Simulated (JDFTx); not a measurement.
An input for a modified build of JDFTx (FeCo(100), nonlinear PCM (GLSSA13), water, 1 M KF; bohr, hartree) and the course of its log:

```
lattice \
  5.3649891596 0.0000000000 0.0000000000 \
  0.0000000000 5.3649891596 0.0000000000 \
  0.0000000000 0.0000000000 41.0070569044
coords-type Lattice
ion Co 0.5000000000 0.5000000000 -0.1251914801 0
ion Co 0.5000000000 0.5000000000 0.0000000000 0
ion Co 0.5000000000 0.5000000000 0.1251914801 0
ion Fe 0.0000000000 0.0000000000 -0.0654154380 0
ion Fe 0.0000000000 0.0000000000 0.0654154380 0
ion-species pseudo/co_pbe_v1.2.upf
ion-species pseudo/fe_pbe_v1.5.upf
elec-cutoff 20 100
elec-ex-corr gga-PBE
coulomb-interaction Slab 001
coulomb-truncation-embed 0 0 0
kpoint-folding 10 10 1
elec-smearing Fermi 0.004
elec-n-bands 57
spintype z-spin
elec-initial-magnetization 9.9 no
initial-magnetic-moments Co 1.7 1.7 1.7 Fe 2.4 2.4
electronic-scf nIterations 100 energyDiffThreshold 1e-08 mixFraction 0.3
fluid NonlinearPCM
pcm-variant GLSSA13
fluid-solvent H2O
fluid-cation K+ 1
fluid-anion F- 1
wavefunction read vac.wfns
elec-initial-eigenvals vac.eigenvals
dump-name f2.$VAR
dump End State Ecomponents EigStats BandEigs Forces ElecDensity IonicPositions Fillings Kpoints Dtot FluidDebug BoundCharge FluidDensity
```

```
[one cycle in 5 is shown, and the last three; fluid-solver lines are left out]
	FillingsUpdate:  mu: -0.138004008  nElectrons: 83.000000  magneticMoment: [ Abs: 11.47374  Tot: +10.77257 ]
SCF: Cycle:  0   F: -694.797746151660021   dF: +5.979e-05   |Residual|: 5.771e-03   |deigs|: 1.793e-04
	FillingsUpdate:  mu: -0.136571587  nElectrons: 83.000000  magneticMoment: [ Abs: 11.47501  Tot: +10.77175 ]
SCF: Cycle:  5   F: -694.797872956718152   dF: -2.403e-06   |Residual|: 9.216e-04   |deigs|: 2.072e-04
	FillingsUpdate:  mu: -0.135792782  nElectrons: 83.000000  magneticMoment: [ Abs: 11.47411  Tot: +10.77003 ]
SCF: Cycle: 10   F: -694.797874208406029   dF: +1.661e-07   |Residual|: 3.096e-04   |deigs|: 1.205e-04
	FillingsUpdate:  mu: -0.135797468  nElectrons: 83.000000  magneticMoment: [ Abs: 11.47374  Tot: +10.76910 ]
SCF: Cycle: 15   F: -694.797874550827146   dF: +1.499e-08   |Residual|: 4.891e-05   |deigs|: 5.588e-05
	FillingsUpdate:  mu: -0.135797210  nElectrons: 83.000000  magneticMoment: [ Abs: 11.47369  Tot: +10.76900 ]
SCF: Cycle: 20   F: -694.797874523284236   dF: +3.592e-08   |Residual|: 1.279e-04   |deigs|: 3.236e-05
	FillingsUpdate:  mu: -0.135762975  nElectrons: 83.000000  magneticMoment: [ Abs: 11.47368  Tot: +10.76901 ]
SCF: Cycle: 25   F: -694.797874555206249   dF: +2.493e-08   |Residual|: 7.890e-05   |deigs|: 7.119e-05
	FillingsUpdate:  mu: -0.135768531  nElectrons: 83.000000  magneticMoment: [ Abs: 11.47368  Tot: +10.76900 ]
SCF: Cycle: 30   F: -694.797874568092084   dF: +1.772e-08   |Residual|: 7.131e-05   |deigs|: 5.551e-05
	FillingsUpdate:  mu: -0.135775942  nElectrons: 83.000000  magneticMoment: [ Abs: 11.47369  Tot: +10.76900 ]
SCF: Cycle: 35   F: -694.797874581832389   dF: +4.086e-09   |Residual|: 3.712e-05   |deigs|: 3.270e-06
	FillingsUpdate:  mu: -0.135772721  nElectrons: 83.000000  magneticMoment: [ Abs: 11.47369  Tot: +10.76901 ]
SCF: Cycle: 40   F: -694.797874584294732   dF: -3.259e-08   |Residual|: 3.418e-05   |deigs|: 1.509e-05
	FillingsUpdate:  mu: -0.135778900  nElectrons: 83.000000  magneticMoment: [ Abs: 11.47369  Tot: +10.76901 ]
SCF: Cycle: 45   F: -694.797874586093826   dF: +5.215e-10   |Residual|: 1.506e-05   |deigs|: 5.058e-06
	FillingsUpdate:  mu: -0.135787129  nElectrons: 83.000000  magneticMoment: [ Abs: 11.47369  Tot: +10.76901 ]
SCF: Cycle: 50   F: -694.797874561360572   dF: +2.356e-08   |Residual|: 8.691e-05   |deigs|: 1.720e-05
	FillingsUpdate:  mu: -0.135770265  nElectrons: 83.000000  magneticMoment: [ Abs: 11.47369  Tot: +10.76902 ]
SCF: Cycle: 55   F: -694.797874584432407   dF: -1.536e-09   |Residual|: 1.549e-05   |deigs|: 6.167e-06
	FillingsUpdate:  mu: -0.135773370  nElectrons: 83.000000  magneticMoment: [ Abs: 11.47369  Tot: +10.76902 ]
SCF: Cycle: 60   F: -694.797874582811801   dF: -3.742e-08   |Residual|: 4.388e-05   |deigs|: 1.508e-05
	FillingsUpdate:  mu: -0.135787843  nElectrons: 83.000000  magneticMoment: [ Abs: 11.47369  Tot: +10.76901 ]
SCF: Cycle: 65   F: -694.797874559894581   dF: +2.471e-08   |Residual|: 8.412e-05   |deigs|: 1.798e-05
	FillingsUpdate:  mu: -0.135775423  nElectrons: 83.000000  magneticMoment: [ Abs: 11.47369  Tot: +10.76902 ]
SCF: Cycle: 70   F: -694.797874585215027   dF: -5.267e-10   |Residual|: 1.464e-05   |deigs|: 4.780e-06
	FillingsUpdate:  mu: -0.135770049  nElectrons: 83.000000  magneticMoment: [ Abs: 11.47369  Tot: +10.76902 ]
SCF: Cycle: 75   F: -694.797874585448312   dF: -2.536e-08   |Residual|: 2.612e-05   |deigs|: 2.104e-05
	FillingsUpdate:  mu: -0.135791543  nElectrons: 83.000000  magneticMoment: [ Abs: 11.47369  Tot: +10.76902 ]
SCF: Cycle: 80   F: -694.797874565816983   dF: +1.621e-08   |Residual|: 6.925e-05   |deigs|: 2.378e-05
	FillingsUpdate:  mu: -0.135774595  nElectrons: 83.000000  magneticMoment: [ Abs: 11.47369  Tot: +10.76901 ]
SCF: Cycle: 85   F: -694.797874585023351   dF: -8.580e-10   |Residual|: 1.570e-05   |deigs|: 2.129e-06
	FillingsUpdate:  mu: -0.135773710  nElectrons: 83.000000  magneticMoment: [ Abs: 11.47369  Tot: +10.76901 ]
SCF: Cycle: 90   F: -694.797874586074954   dF: -1.701e-07   |Residual|: 1.665e-05   |deigs|: 1.066e-05
	FillingsUpdate:  mu: -0.135787010  nElectrons: 83.000000  magneticMoment: [ Abs: 11.47369  Tot: +10.76901 ]
SCF: Cycle: 95   F: -694.797874552243229   dF: +3.267e-08   |Residual|: 1.002e-04   |deigs|: 1.523e-05
	FillingsUpdate:  mu: -0.135772947  nElectrons: 83.000000  magneticMoment: [ Abs: 11.47369  Tot: +10.76902 ]
SCF: Cycle: 97   F: -694.797874584881015   dF: -6.648e-10   |Residual|: 1.457e-05   |deigs|: 1.918e-06
	FillingsUpdate:  mu: -0.135786739  nElectrons: 83.000000  magneticMoment: [ Abs: 11.47369  Tot: +10.76902 ]
SCF: Cycle: 98   F: -694.797874557302748   dF: +2.758e-08   |Residual|: 9.335e-05   |deigs|: 1.551e-05
	FillingsUpdate:  mu: -0.135773385  nElectrons: 83.000000  magneticMoment: [ Abs: 11.47369  Tot: +10.76902 ]
SCF: Cycle: 99   F: -694.797874584426040   dF: -2.712e-08   |Residual|: 3.435e-05   |deigs|: 1.435e-05
SCF: None of the convergence criteria satisfied after 100 iterations.
IonicMinimize: Iter:   0  F: -694.797874584426040  |grad|_K:  0.000e+00
IonicMinimize: Converged (|grad|_K<1.000000e-04).
```

This run gave no converged result. The loop ran out of cycles short of its threshold. It has stalled and not diverged: the last ten energies span 3e-08 Ha, so the total is near its end, but levels, forces and charges aren't shown converged.
